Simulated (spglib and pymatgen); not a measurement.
Film: Be12Co, I4/mmm (No. 139), a = b = 7.1574 Å, c = 4.0820 Å, α = β = γ = 90.00°.

Substrate: InP, F-43m (No. 216), a = b = c = 5.9039 Å, α = β = γ = 90.00°; face (001).

Question: How well do low-index faces of Be12Co match InP (001)? Give a small common cell within about 3 % in length and 1 % in angle.

Answer: One answer among several that fit: lattice matching after Zur and McGill, cells up to 250 Å², about 3 % in length and 1 % in angle, strain as put on the film; geometry alone, chemistry at the interface ignored.

```tsv
film face	film meshes	substrate meshes	area (Å²)	side 1 (Å)	side 2 (Å)	angle (°)	strain 1 (%)	strain 2 (%)
(001)	none	–	–	–	–	–	–	–
(100)	3	5	87.1	4.17	20.87	90.0	+2.3	-2.8
(110)	8	10	174.3	8.35	21.29	78.7	+2.3	+3.1
(101)	6	10	174.3	8.35	20.87	90.0	+1.3	-2.8
```

InP: Coordinates from mp-20351 of the Materials Project (computed, not measured).

Coordinates from mp-1104193 of the Materials Project (computed, not measured). Analysis: spglib and pymatgen, 0.01 Å.
